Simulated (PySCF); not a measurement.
Method: CAM-B3LYP-D3(BJ)/def2-TZVP (PySCF 2.14.0). Gas-phase values, no solvent. One relaxed conformer stands for a flexible species; it need not be the lowest. Delta-SCF ions had no search for a lower state. 

Reference species (SMILES): `BBB=C` (neutral, multiplicity 1).

| Quantity | Value |
|---|---|
| LUMO | -1.13 eV |
| HOMO | -8.27 eV |
| vertical ionisation energy (Delta-SCF) | 9.11 eV |
| S1 oscillator strength | 0.000 |

Changed species: `B1CB1B`.

Give the shifts of the LUMO, HOMO, vertical ionisation energy (Delta-SCF) and S1 oscillator strength.

the LUMO rises by 0.26 eV, to -0.87 eV; the HOMO decreases by 0.42 eV, to -8.69 eV; the vertical ionisation energy (Delta-SCF) increases by 0.49 eV, to 9.60 eV; the S1 oscillator strength is nearly the same.
